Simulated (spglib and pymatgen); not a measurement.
Tb$_{2}$TeO$_{2}$ in I4/mmm

Space group I4/mmm (No. 139); a = b = 3.9307 Å, c = 12.4961 Å, α = β = γ = 90.00°

| atom | site | symmetry | x | y | z |
|---|---|---|---|---|---|
| Tb | 4e | 4mm | 0.0000 | 0.0000 | 0.3376 |
| Te | 2a | 4/mmm | 0.0000 | 0.0000 | 0.0000 |
| O | 4d | -4m2 | 0.0000 | 0.5000 | 0.2500 |

All Tb atoms are moved by 0.15 Å along [100], the rest is kept.

Question: Give the symmetry of the changed crystal and its independent sites.

Answer: Orthorhombic, point group mm2 (order 4, from 16), Pearson symbol oI10. Sites in one of the equivalent settings:

Space group Imm2 (No. 44); a = 3.931 Å, b = 12.496 Å, c = 3.931 Å, α = 90.00°, β = 90.00°, γ = 90.00°

```tsv
atom	site	symmetry	x	y	z
Tb	4d	m..	0.5000	0.1624	0.4618
Te	2a	mm2	0.0000	0.0000	0.0000
O	4d	m..	0.0000	0.2500	0.5000
```

The structure is the DFT-relaxed one (GGA, GGA+U or r2SCAN) of Materials Project entry mp-16036. Analysis: spglib and pymatgen, 0.01 Å.
